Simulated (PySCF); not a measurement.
Gas-phase reaction: TaCl5 + N2O ⇌ TaOCl3 + 2 Cl + 2 N

Method: PySCF energies (xtb for GFN2) plus ideal-gas RRHO corrections (1 bar). † marks an energy on the PBE0/def2-TZVP geometry and frequencies; other levels use their own. MP2 freezes the core. Open shells (unrestricted): Cl (multiplicity 2), N (multiplicity 4); the rest are closed-shell singlets. GFN2 has no spin-polarisation term. Spin-orbit splitting is ignored; it lowers the true energy and changes the entropy of Cl. B3LYP is the form with VWN-RPA correlation. Ta: scalar-relativistic def2 core potential, no spin-orbit coupling. MP2 isn't extrapolated to the basis-set limit.

```json
[
 {"level": "B3LYP/def2-TZVP†", "ΔH°(298 K), kJ": "1100"},
 {"level": "GFN2-xTB", "ΔH°(298 K), kJ": "___"},
 {"level": "HF/def2-TZVP†", "ΔH°(298 K), kJ": "393"},
 {"level": "M06-2X/def2-TZVP†", "ΔH°(298 K), kJ": "___"},
 {"level": "MP2/def2-SVP†", "ΔH°(298 K), kJ": "___"},
 {"level": "PBE/def2-SVP", "ΔH°(298 K), kJ": "1291"},
 {"level": "PBE/def2-TZVP†", "ΔH°(298 K), kJ": "1258"},
 {"level": "PBE0/def2-SVP†", "ΔH°(298 K), kJ": "1154"},
 {"level": "r2SCAN/def2-TZVP†", "ΔH°(298 K), kJ": "___"},
 {"level": "LDA/def2-TZVP†", "ΔH°(298 K), kJ": "1502"},
 {"level": "ωB97X-V/def2-TZVP†", "ΔH°(298 K), kJ": "1120"}
]
```

**Question.** Complete the blanks.

**Answer.** 
- GFN2-xTB, ΔH°(298 K), kJ: 2102
- M06-2X/def2-TZVP†, ΔH°(298 K), kJ: 1102
- MP2/def2-SVP†, ΔH°(298 K), kJ: 1018
- r2SCAN/def2-TZVP†, ΔH°(298 K), kJ: 1140
